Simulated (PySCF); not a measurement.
Gas-phase reaction: GaBr + 2 BrCl → GaBr3 + 2 Cl

Energies from PySCF (xtb for GFN2), thermal terms from the rigid-rotor harmonic-oscillator model, ideal gas at 1 bar. † marks an energy on the PBE0/def2-TZVP geometry and frequencies; other levels use their own. MP2 and CCSD(T) freeze the core. Open shells (unrestricted): Cl (multiplicity 2); the rest are closed-shell singlets. GFN2 has no spin-polarisation term. Spin-orbit splitting is ignored; it lowers the true energy and changes the entropy of Cl. Br, Ga: all electrons, no relativistic terms. MP2 isn't extrapolated to the basis-set limit. CCSD(T) isn't extrapolated to the basis-set limit.

```
level                ΔH°(298 K), kJ
-------------------  --------------
CCSD(T)/def2-TZVPP†               ?
GFN2-xTB                          ?
MP2/def2-TZVPP†                -127
PBE/def2-SVP                    -44
PBE/def2-TZVP†                    ?
PBE0/def2-QZVP†                 -64
PBE0/def2-TZVP                  -70
r2SCAN/def2-TZVP†               -89
LDA/def2-TZVP†                   17
ωB97M-V/def2-TZVP†              -63
ωB97X-V/def2-TZVP†                ?
```

Some entries are withheld; supply them.


- CCSD(T)/def2-TZVPP†, ΔH°(298 K), kJ: -120
- GFN2-xTB, ΔH°(298 K), kJ: 70
- PBE/def2-TZVP†, ΔH°(298 K), kJ: -16
- ωB97X-V/def2-TZVP†, ΔH°(298 K), kJ: -89
